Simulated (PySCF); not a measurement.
Gas-phase reaction: WO2F2 + 3 H2O → WO3 + 2 FO + 3 H2

Method: PySCF energies plus ideal-gas RRHO corrections (1 bar). † marks an energy on the PBE0/def2-TZVP geometry and frequencies. MP2 freezes the core. Open shells (unrestricted): FO (multiplicity 2, electronic degeneracy 4); the rest are closed-shell singlets. Spin-orbit splitting is ignored; it lowers the true energy and changes the entropy of FO. W: scalar-relativistic def2 core potential, no spin-orbit coupling. WO2F2: computed as isolated molecules; such fragments, hydroxides, amides, oligomers or adducts are transient or little studied in the gas. MP2 isn't extrapolated to the basis-set limit; its ΔH°(298 K) is 1598.3 kJ in def2-SVP and 1676.2 kJ in def2-TZVPP. The harmonic model lacks anharmonicity and excited electronic states, which grow with temperature; levels with a mode under 35 cm⁻¹ are left out.

```
level              ΔE electronic, kJ  ΔH°(298 K), kJ  ΔS°(298 K), J/K  ΔG°(1400 K), kJ
-----------------  -----------------  --------------  ---------------  ---------------
BLYP/def2-TZVP†                 1517            1445              227             1104
HF/def2-TZVP†                   1597            1526              227             1185
M06-2X/def2-TZVP†               1677            1606              227             1265
MP2/def2-SVP†                   1670            1598              227             1257
MP2/def2-TZVPP†                 1747            1676              227             1335
PBE0/def2-QZVP†                 1674            1602              227             1261
```
ΔH° is lowest at BLYP/def2-TZVP† and highest at MP2/def2-TZVPP†. No reference value is set beside these.
